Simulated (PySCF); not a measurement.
Exercise with solution: entropy of an ideal gas

Si(F)2(Br)(Me) (CH3BrF2Si), SMILES C[Si](F)(F)Br.

Coordinates come from a PBE0-D3(BJ)/def2-SVP optimisation.

PBE0-D3(BJ)/def2-SVP (PySCF) gives the harmonic wavenumbers 136, 164, 185, 237, 251, 323, 452, 727, 784, 803, 915, 978, 1279, 1417, 1421, 3070, 3181, 3186 cm⁻¹ and the rotational temperatures 0.1756, 0.0718, 0.0700 K. The molar mass is 161.02 g/mol, the symmetry number 1, the spin multiplicity 1.

Task: Work out the entropy at 298.15 K and 1 atm in the rigid-rotor, harmonic-oscillator model.

Result: 
Translation (Sackur–Tetrode at 1 atm): S = R[1.5 ln M + 2.5 ln T − 1.16487] = 172.1 J/(mol K).
Rotation: q = (√π/σ) T^1.5/√(θA θB θC) = 307000, S = R[ln q + 3/2] = 117.5 J/(mol K).
Vibration: with u = 1.4388 ν/T, each mode gives R[u/(e^u − 1) − ln(1 − e^−u)]:
```json
[
 {"ν (cm⁻¹)": "136", "modes": "1", "u": "0.66", "S (J/(mol K))": "11.96"},
 {"ν (cm⁻¹)": "164", "modes": "1", "u": "0.79", "S (J/(mol K))": "10.47"},
 {"ν (cm⁻¹)": "185", "modes": "1", "u": "0.89", "S (J/(mol K))": "9.53"},
 {"ν (cm⁻¹)": "237", "modes": "1", "u": "1.14", "S (J/(mol K))": "7.64"},
 {"ν (cm⁻¹)": "251", "modes": "1", "u": "1.21", "S (J/(mol K))": "7.21"},
 {"ν (cm⁻¹)": "323", "modes": "1", "u": "1.56", "S (J/(mol K))": "5.42"},
 {"ν (cm⁻¹)": "452", "modes": "1", "u": "2.18", "S (J/(mol K))": "3.30"},
 {"ν (cm⁻¹)": "727", "modes": "1", "u": "3.51", "S (J/(mol K))": "1.15"},
 {"ν (cm⁻¹)": "784", "modes": "1", "u": "3.78", "S (J/(mol K))": "0.92"},
 {"ν (cm⁻¹)": "803", "modes": "1", "u": "3.88", "S (J/(mol K))": "0.86"},
 {"ν (cm⁻¹)": "915", "modes": "1", "u": "4.42", "S (J/(mol K))": "0.55"},
 {"ν (cm⁻¹)": "978", "modes": "1", "u": "4.72", "S (J/(mol K))": "0.43"},
 {"ν (cm⁻¹)": "1279", "modes": "1", "u": "6.17", "S (J/(mol K))": "0.12"},
 {"ν (cm⁻¹)": "1417", "modes": "1", "u": "6.84", "S (J/(mol K))": "0.07"},
 {"ν (cm⁻¹)": "1421", "modes": "1", "u": "6.86", "S (J/(mol K))": "0.07"}
]
```
The stiffer modes add less than 0.005 each. Sum 59.7 J/(mol K).
Spin: R ln 1 = 0.0 J/(mol K).
Total 349.4 J/(mol K); the program's own thermochemistry gives 349.3. Translation makes up 49 % and vibration 17 %. Anharmonicity, hindered rotation and orbital degeneracy are left out.
